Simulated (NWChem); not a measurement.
System: C2H7OSb; SMILES [CH3][Sb]([CH3])[OH]

```xyz
11

Sb     0.0571    -0.0006     0.3980
C     -0.9795    -1.5666    -0.6695
H     -0.7681    -1.4464    -1.7418
H     -2.0633    -1.4944    -0.4936
H     -0.6268    -2.5531    -0.3374
C     -0.9516     1.5842    -0.6691
H     -0.7048     1.4829    -1.7359
H     -0.6137     2.5659    -0.3088
H     -2.0402     1.5048    -0.5298
O      1.6306    -0.0143    -0.8483
H      2.4445    -0.0224    -0.3323
```
Atoms are numbered in this order, from 1.

Results from NWChem. Geometry: optimised at PBE0/def2-SVP. Not confirmed as a minimum by frequencies. def2 effective core potentials on Sb; no spin-orbit coupling. B3LYP is NWChem's, with the RPA form of VWN correlation. Ions are spin-unrestricted doublets at the neutral geometry; other ion states weren't tried.

For level B3LYP/def2-SVP:

- vertical ionisation energy, ΔSCF (eV): 8.70
- −ε(HOMO) (eV): 6.40

Task: What are these values for level PBE/def2-SVP?

Result: 
- vertical ionisation energy, ΔSCF (eV) = 8.49
- −ε(HOMO) (eV) = 5.51
